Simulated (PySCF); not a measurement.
Gas-phase reaction: 5 InH + CH3C(CH3)2CH3 = 5 InCH3 + H2

Computed with PySCF (xtb for GFN2) and rigid-rotor harmonic-oscillator thermochemistry at 1 bar. † marks an energy on the PBE0/def2-TZVP geometry and frequencies; other levels use their own. All species are closed-shell singlets. B3LYP is the form with VWN-RPA correlation. In: scalar-relativistic def2 core potential, no spin-orbit coupling. InH, InCH3: computed as isolated molecules; such fragments, hydroxides, amides, oligomers or adducts are transient or little studied in the gas. The harmonic model lacks anharmonicity and excited electronic states, which grow with temperature; levels with a mode under 35 cm⁻¹ are left out. Internal rotation in CH3C(CH3)2CH3 is treated as a harmonic vibration of one conformer, which makes the entropy rough.

ΔH° and ΔS° at 298 K: B3LYP/def2-TZVP† -60 kJ, 83 J/K; GFN2-xTB 340 kJ, 92 J/K; HF/def2-TZVP† 10 kJ, 83 J/K.

### Question
With the heat capacities included, give log10 K (1 bar) at 500, 1000, 1200, 1400, 1800 K from B3LYP/def2-TZVP†, GFN2-xTB, HF/def2-TZVP†.

### Answer
```csv
T (K),B3LYP/def2-TZVP†,GFN2-xTB,HF/def2-TZVP†
500,10.8,-30.6,3.4
1000,7.8,-12.8,4.1
1200,7.2,-9.9,4.1
1400,6.8,-7.8,4.2
1800,6.2,-5.2,4.1
```
